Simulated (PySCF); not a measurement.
Gas-phase reaction: InH3 + HF ⇌ InF + 2 H2

Method: PySCF energies plus ideal-gas RRHO corrections (1 bar). † marks an energy on the PBE0/def2-TZVP geometry and frequencies; other levels use their own. CCSD(T) freezes the core. All species are closed-shell singlets. In: scalar-relativistic def2 core potential, no spin-orbit coupling. InH3: computed as isolated molecules; such fragments, hydroxides, amides, oligomers or adducts are transient or little studied in the gas. CCSD(T) isn't extrapolated to the basis-set limit; its ΔH°(298 K) is -128.4 kJ in def2-SVP and -130.1 kJ in def2-TZVPP. The harmonic model lacks anharmonicity and excited electronic states, which grow with temperature; levels with a mode under 35 cm⁻¹ are left out.

ΔH° and ΔS° at 298 K: CCSD(T)/def2-SVP† -128 kJ, 94 J/K; CCSD(T)/def2-TZVPP† -130 kJ, 94 J/K; PBE/def2-SVP -156 kJ, 95 J/K; LDA/def2-TZVP† -111 kJ, 94 J/K; ωB97X-V/def2-TZVP† -131 kJ, 94 J/K.

**Question.** With the heat capacities included, give log10 K (1 bar) at 500, 600, 800, 1000, 2500 K from CCSD(T)/def2-SVP†, CCSD(T)/def2-TZVPP†, PBE/def2-SVP, LDA/def2-TZVP†, ωB97X-V/def2-TZVP†.

**Answer.** 
```json
[
 {"T (K)": "500", "CCSD(T)/def2-SVP†": "18.4", "CCSD(T)/def2-TZVPP†": "18.6", "PBE/def2-SVP": "21.3", "LDA/def2-TZVP†": "16.6", "ωB97X-V/def2-TZVP†": "18.7"},
 {"T (K)": "600", "CCSD(T)/def2-SVP†": "16.2", "CCSD(T)/def2-TZVPP†": "16.4", "PBE/def2-SVP": "18.6", "LDA/def2-TZVP†": "14.7", "ωB97X-V/def2-TZVP†": "16.4"},
 {"T (K)": "800", "CCSD(T)/def2-SVP†": "13.5", "CCSD(T)/def2-TZVPP†": "13.6", "PBE/def2-SVP": "15.3", "LDA/def2-TZVP†": "12.4", "ωB97X-V/def2-TZVP†": "13.7"},
 {"T (K)": "1000", "CCSD(T)/def2-SVP†": "11.9", "CCSD(T)/def2-TZVPP†": "12.0", "PBE/def2-SVP": "13.3", "LDA/def2-TZVP†": "11.0", "ωB97X-V/def2-TZVP†": "12.0"},
 {"T (K)": "2500", "CCSD(T)/def2-SVP†": "7.8", "CCSD(T)/def2-TZVPP†": "7.9", "PBE/def2-SVP": "8.4", "LDA/def2-TZVP†": "7.5", "ωB97X-V/def2-TZVP†": "7.9"}
]
```
